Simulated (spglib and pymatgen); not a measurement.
```
FeAg(SO4)2
1.0
    4.06638    -2.62165     0.00000
    4.06638     2.62165     0.00000
   -0.33127     0.00000     7.49732
Fe Ag S O
1 1 2 8
Cartesian
  0.00000   0.00000   0.00000
 -0.16564   0.00000   3.74866
  2.88537   0.00000   1.60990
  4.91612   0.00000   5.88742
  2.26411   0.00000   2.92403
  5.53738   0.00000   4.57329
  3.76705   1.22069   1.46243
  4.03444  -1.22069   6.03489
  4.03444   1.22069   6.03489
  3.76705  -1.22069   1.46243
  1.92547   0.00000   0.46836
  5.87601   0.00000   7.02896
```

Q: Compute the reciprocal basis b1, b2, b3 (a_i·b_j = 2π δ_ij).

A: rows in 1/Å:
```
 0.7726  -1.1983   0.0341
 0.7726   1.1983   0.0341
 0.0000   0.0000   0.8381
```

Zone volume 1.552 Å⁻³.

Q: Reduce the Γ-centred 10×10×6 Monkhorst–Pack mesh by symmetry and time reversal: how many points are left?

A: 172 of 600.

Structure: Materials Project mp-1212721, relaxed with DFT. By spglib and pymatgen, symprec 0.01 Å.
